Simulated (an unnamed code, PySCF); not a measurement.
Isomers of C2H8BN: 1 is CB(C)N, 2 is CN(C)B; one conformer of each (the lowest of an xTB search), B3LYP-D3(BJ)/def2-TZVP minima.
Isomer 1 (charge 0, multiplicity 1):
```xyz
12

C      1.30170     0.73073    -0.36806
B      0.02017    -0.18489    -0.23800
C     -1.42699     0.41763    -0.43870
N      0.16861    -1.54544     0.05824
H      2.24567     0.20331    -0.20880
H      1.25945     1.55849     0.34722
H      1.34496     1.19673    -1.35780
H     -1.60970     1.22954     0.27265
H     -1.52406     0.86717    -1.43223
H     -2.23396    -0.31063    -0.32446
H      1.06347    -1.98535     0.19656
H     -0.60932    -2.17730     0.15307
```
Isomer 2 (charge 0, multiplicity 1):
```xyz
12

B     -0.5769     1.4763    -0.2756
N     -0.0722     0.1848    -0.2780
C      1.2741    -0.1497    -0.7155
C     -0.8345    -0.9753     0.1567
H      0.1184     2.3711    -0.6495
H     -1.6941     1.6615     0.1003
H      1.7951     0.7516    -1.0280
H      1.8390    -0.6228     0.0945
H      1.2459    -0.8520    -1.5551
H     -0.9301    -1.7033    -0.6556
H     -1.8282    -0.6670     0.4715
H     -0.3366    -1.4752     0.9940
```

No zero-point or thermal terms.

Cores are frozen in the correlated methods. Rows in STO-3G carry no dispersion term and start afresh at each structure.

Programs: the unnamed code with Gaussian orbitals; PySCF for STO-3G rows, the dispersion terms.

| level | electronic energy of isomer 2 less that of isomer 1 (kJ/mol) |
|---|---|
| HF/STO-3G | 85.4 |
| PBE/def2-TZVPP | 139.2 |
| PBE-D3(BJ)/def2-TZVPP | 138.3 |
| BLYP-D3(BJ)/def2-TZVPP | 131.4 |
| CAM-B3LYP-D4/def2-TZVPP | 135.7 |
| wB97M-V/def2-TZVPP | 141.6 |
| MP2/cc-pVDZ | ? |
| CCSD(T)/cc-pVDZ | ? |
| CCSD(T)/cc-pVTZ | 134.0 |

Question: Fill in the missing entries.

Answer: 
- MP2/cc-pVDZ, electronic energy of isomer 2 less that of isomer 1 (kJ/mol): 125.0
- CCSD(T)/cc-pVDZ, electronic energy of isomer 2 less that of isomer 1 (kJ/mol): 117.7
